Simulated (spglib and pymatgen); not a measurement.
## KTiBr$_{3}$ in P6₃

Space group P6₃ (No. 173); a = 13.3998 Å, b = 13.3998 Å, c = 5.9289 Å, α = 90.00°, β = 90.00°, γ = 120.00°

```csv
atom,site,symmetry,x,y,z
K,6c,1,0.6433,0.0009,0.0217
Ti,2b,3..,0.6667,0.3333,0.3022
Ti,2b,3..,0.3333,0.6667,0.2411
Ti,2a,3..,0.0000,0.0000,0.0172
Br,6c,1,0.1620,0.4941,0.0208
Br,6c,1,0.5043,0.1719,0.0224
Br,6c,1,0.0951,0.1914,0.2674
```

### Question
Can this crystal be polar, piezoelectric or chiral, and how many independent tensor components has it?

### Answer
* **Point group**: 6
* **Centre of inversion**: no
* **Chiral (Sohncke) group**: yes
* **Spontaneous polarisation**: allowed, components z
* **Dielectric tensor**: 2 independent; non-zero ε11, ε22, ε33
* **Piezoelectric tensor**: 4 independent; non-zero d14, d15, d24, d25, d31, d32, d33
* **Elastic tensor**: 5 independent; non-zero C11, C12, C13, C22, C23, C33, C44, C55, C66

(Cartesian frame: a along x, b in the xy plane; Voigt indices.)

The structure is the DFT-relaxed one (GGA, GGA+U or r2SCAN) of Materials Project entry mp-567718. Analysis: spglib and pymatgen, 0.01 Å.
